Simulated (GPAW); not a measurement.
# Polarising 2H-TaOS monolayer with a field along the normal

The dipole of the cell at several fields, atoms fixed. What does the strongest field give, and what length does the slope stand for?

How it was computed: GPAW 26.7.0, plane waves (500 eV), PAW setups, PBE, 12×12 mesh, a dipole layer in the vacuum; geometry relaxed without an applied field with GPAW. The cell's area is 8.52 Å², and e/ε0 = 180.95 V Å.

What came out, but for one run:

```
field (V/Å)  dipole (e Å)
       −0.2       −0.0502
       −0.1       −0.0302
      −0.05       −0.0201
       0.05       −0.0001
        0.1        0.0099
        0.2        0.0300
        0.3             ?
```

**Question.** What is the dipole at 0.3 V/Å?

**Working.** A line through the 6 points has the slope α = 0.200 e Å per V/Å and the intercept p₀ = −0.0101 e Å (r.m.s. residual 2.7e−05). At 0.3 V/Å it gives p = −0.0101 + 0.200 × 0.3 = 0.0500 e Å; the run gives 0.0500 e Å, so the response stays linear to 0.0 % of the induced part. Dividing by ε0 and the area: α/(ε0 A) = 0.200 × 180.95 / 8.52 = 4.26 Å, against 2.75 Å between the outer nuclei.

**Limits.** This is the electronic response alone; ions that move would add to it in polar layers. No run was spin-polarised, so magnetic states weren't tested. Spin-orbit coupling is left out, which matters for the heavier atoms here. Layers with unlike faces were relaxed with their cell in a fully periodic cell without the dipole layer, so their atoms felt a small spurious field.

Wall times in the study that this comes from, which may hold more runs than are used here (GPAW, PBE, TaSO, 3 atoms, k-mesh 12×12), all on 1 thread of Intel Xeon Platinum 8488C (Sapphire Rapids), shared host:

| run | cutoff | runs | wall time |
| --- | --- | --- | --- |
| relaxation | 600 eV | 1 | 6.1 min |
| whole script | 500 eV | 8 | 65 s to 4.5 min each |

[Logs are printed without paths, hosts, clocks, repeated set-up lines and the standing remarks that a program may print on its own settings, such as how far it seeks lower states.]
